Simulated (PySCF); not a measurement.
Computed IR spectrum (relative IR intensity) of a molecule C2H3BF2O. The structure is a stationary point at B3LYP-D3(BJ)/def2-SVP. Other conformers were not sampled. These are B3LYP-D3(BJ)/def2-SVP (PySCF) values and carry that method's errors. Frequencies are harmonic and unscaled.

| ν (cm⁻¹) | relative intensity |
|---|---|
| 642 | 6.0 |
| 888 | 7.4 |
| 958 | 20 |
| 1042 | 2.9 |
| 1142 | 19 |
| 1157 | 2.2 |
| 1186 | 7.8 |
| 1199 | 16 |
| 1315 | 12 |
| 1405 | 2.4 |
| 1469 | 17 |
| 1552 | 100 |
| 3065 | 6.8 |
| 3075 | 4.0 |
| 3143 | 4.1 |

### Question
Identify the compound among the candidates.
(A) C=C(F)B(O)F
(B) CC(=O)B(F)F
(C) FB1OC[C@H]1F
(D) C=COB(F)F

### Answer
C, FB1OC[C@H]1F
